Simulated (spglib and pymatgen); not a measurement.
LuSc3(MnSi)4: one structure

Space group Pm (No. 6); a = 6.6134 Å, b = 3.9104 Å, c = 7.4553 Å, α = γ = 90.00°, β = 90.69°

```json
[
 {"atom": "Lu", "site": "1a", "symmetry": "m", "x": "0.5210", "y": "0.0000", "z": "0.8182"},
 {"atom": "Sc", "site": "1a", "symmetry": "m", "x": "0.0208", "y": "0.0000", "z": "0.6782"},
 {"atom": "Sc", "site": "1b", "symmetry": "m", "x": "0.4807", "y": "0.5000", "z": "0.1860"},
 {"atom": "Sc", "site": "1b", "symmetry": "m", "x": "0.9839", "y": "0.5000", "z": "0.3176"},
 {"atom": "Mn", "site": "1a", "symmetry": "m", "x": "0.6415", "y": "0.0000", "z": "0.4404"},
 {"atom": "Mn", "site": "1a", "symmetry": "m", "x": "0.1357", "y": "0.0000", "z": "0.0565"},
 {"atom": "Mn", "site": "1b", "symmetry": "m", "x": "0.3589", "y": "0.5000", "z": "0.5545"},
 {"atom": "Mn", "site": "1b", "symmetry": "m", "x": "0.8564", "y": "0.5000", "z": "0.9477"},
 {"atom": "Si", "site": "1a", "symmetry": "m", "x": "0.7792", "y": "0.0000", "z": "0.1302"},
 {"atom": "Si", "site": "1a", "symmetry": "m", "x": "0.2802", "y": "0.0000", "z": "0.3767"},
 {"atom": "Si", "site": "1b", "symmetry": "m", "x": "0.2150", "y": "0.5000", "z": "0.8803"},
 {"atom": "Si", "site": "1b", "symmetry": "m", "x": "0.7266", "y": "0.5000", "z": "0.6138"}
]
```

Compute the powder pattern for Cu Kα radiation (λ = 1.54184 Å).

Simulated powder pattern, Cu Kα, λ = 1.54184 Å (kinematic, ideal powder, no thermal factors, no anomalous dispersion; the 30 strongest lines at most, above 1 %, up to 2θ = 90°):

```json
[
 {"2θ (°)": "11.87", "d (Å)": "7.455", "I/Imax (%)": "69", "hkl": "(001)"},
 {"2θ (°)": "13.39", "d (Å)": "6.613", "I/Imax (%)": "58", "hkl": "(100)"},
 {"2θ (°)": "17.82", "d (Å)": "4.977", "I/Imax (%)": "33", "hkl": "(-1 0 1)"},
 {"2θ (°)": "18.04", "d (Å)": "4.918", "I/Imax (%)": "23", "hkl": "(101)"},
 {"2θ (°)": "22.74", "d (Å)": "3.910", "I/Imax (%)": "19", "hkl": "(010)"},
 {"2θ (°)": "25.73", "d (Å)": "3.463", "I/Imax (%)": "32", "hkl": "(011)"},
 {"2θ (°)": "26.48", "d (Å)": "3.366", "I/Imax (%)": "27", "hkl": "(110)"},
 {"2θ (°)": "26.97", "d (Å)": "3.306", "I/Imax (%)": "18", "hkl": "(200)"},
 {"2θ (°)": "29.18", "d (Å)": "3.061", "I/Imax (%)": "49", "hkl": "(111)"},
 {"2θ (°)": "35.56", "d (Å)": "2.525", "I/Imax (%)": "63", "hkl": "(210)"},
 {"2θ (°)": "35.84", "d (Å)": "2.506", "I/Imax (%)": "88", "hkl": "(-1 1 2)"},
 {"2θ (°)": "36.06", "d (Å)": "2.491", "I/Imax (%)": "100", "hkl": "(112)"},
 {"2θ (°)": "36.09", "d (Å)": "2.488", "I/Imax (%)": "28", "hkl": "(-2 0 2)"},
 {"2θ (°)": "36.55", "d (Å)": "2.459", "I/Imax (%)": "19", "hkl": "(202)"},
 {"2θ (°)": "37.50", "d (Å)": "2.398", "I/Imax (%)": "93", "hkl": "(-2 1 1)"},
 {"2θ (°)": "37.72", "d (Å)": "2.385", "I/Imax (%)": "83", "hkl": "(211)"},
 {"2θ (°)": "38.55", "d (Å)": "2.335", "I/Imax (%)": "38", "hkl": "(-1 0 3)"},
 {"2θ (°)": "38.87", "d (Å)": "2.317", "I/Imax (%)": "38", "hkl": "(103)"},
 {"2θ (°)": "42.63", "d (Å)": "2.121", "I/Imax (%)": "24", "hkl": "(-3 0 1)"},
 {"2θ (°)": "42.93", "d (Å)": "2.107", "I/Imax (%)": "37", "hkl": "(301)"},
 {"2θ (°)": "43.09", "d (Å)": "2.099", "I/Imax (%)": "22", "hkl": "(-2 1 2)"},
 {"2θ (°)": "43.13", "d (Å)": "2.097", "I/Imax (%)": "65", "hkl": "(013)"},
 {"2θ (°)": "45.22", "d (Å)": "2.005", "I/Imax (%)": "27", "hkl": "(-1 1 3)"},
 {"2θ (°)": "46.44", "d (Å)": "1.955", "I/Imax (%)": "73", "hkl": "(020)"},
 {"2θ (°)": "47.68", "d (Å)": "1.907", "I/Imax (%)": "19", "hkl": "(-3 0 2)"},
 {"2θ (°)": "49.12", "d (Å)": "1.855", "I/Imax (%)": "19", "hkl": "(311)"},
 {"2θ (°)": "65.08", "d (Å)": "1.433", "I/Imax (%)": "20", "hkl": "(321)"},
 {"2θ (°)": "68.75", "d (Å)": "1.365", "I/Imax (%)": "20", "hkl": "(-3 2 2)+(-2 0 5)"},
 {"2θ (°)": "69.98", "d (Å)": "1.344", "I/Imax (%)": "23", "hkl": "(-3 1 4)"},
 {"2θ (°)": "70.83", "d (Å)": "1.330", "I/Imax (%)": "21", "hkl": "(314)"}
]
```

Structure: Materials Project mp-1222360, relaxed with DFT. Worked out with spglib and pymatgen to 0.01 Å.
